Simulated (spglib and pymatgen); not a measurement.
Simulated powder pattern, Cu Kα, λ = 1.54184 Å (kinematic, ideal powder, no thermal factors, no anomalous dispersion; the 14 strongest lines at most, above 1 %, up to 2θ = 90°):

```csv
2θ (°),I/Imax (%)
23.03,16
23.13,8.9
32.42,24
32.87,100
33.18,25
40.20,12
40.83,12
47.07,26
47.27,15
58.12,14
58.49,10
58.96,11
59.07,23
68.92,13
```

Task: Pick the candidate that matches the pattern.
A. La4Ti3O12, R-3, hexagonal axes (No. 148), a = b = 5.6022 Å, c = 26.3702 Å, α = β = 90.00°, γ = 120.00°
B. TiCdO3, Pmc2₁ (No. 26), a = 7.6922 Å, b = 5.4008 Å, c = 5.5230 Å, α = β = γ = 90.00°
C. Ti3(BiO3)4, I4/mmm (No. 139), a = b = 3.8381 Å, c = 33.2418 Å, α = β = γ = 90.00°
D. TiCdO3, Pna2₁ (No. 33), a = 5.4290 Å, b = 5.3125 Å, c = 7.6469 Å, α = β = γ = 90.00°

Result: B, TiCdO3, Pmc2₁ (No. 26), a = 7.6922 Å, b = 5.4008 Å, c = 5.5230 Å, α = β = γ = 90.00°

Other candidates: Ti3(BiO3)4, DFT-relaxed, Materials Project mp-23335; TiCdO3, DFT-relaxed, Materials Project mp-5052; La4Ti3O12, DFT-relaxed, Materials Project mp-3249.

Structure: Materials Project mp-20940, relaxed with DFT. By spglib and pymatgen, symprec 0.01 Å.
